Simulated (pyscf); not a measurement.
Structures and frequencies: ωB97X-D3(BJ)/def2-SVP in PySCF.

Task: How much does it cost (ΔH, 298 K, ωB97M-D3(BJ)/def2-TZVP) to split H₃C–N(CH₃)–Si(NH₂)(NH₂)–NH₂ at its N–Si bond into H₃C–N•–CH₃ + H₂N–Si•(NH₂)–NH₂?

Result: N–Si to H₃C–N•–CH₃ + H₂N–Si•(NH₂)–NH₂: 418.4 kJ/mol. The 7 functionals that were run give +364.3 (PBE) to +420.4 kJ/mol (M06-2X). H₃C–N•–CH₃ lies 42.8 kJ/mol over its isomer H₃C–CH•–NH₂, and others may lie lower still (electronic energy, ωB97M-D3(BJ)). Other isomers of H₂N–Si•(NH₂)–NH₂ were not searched in full and may lie lower.
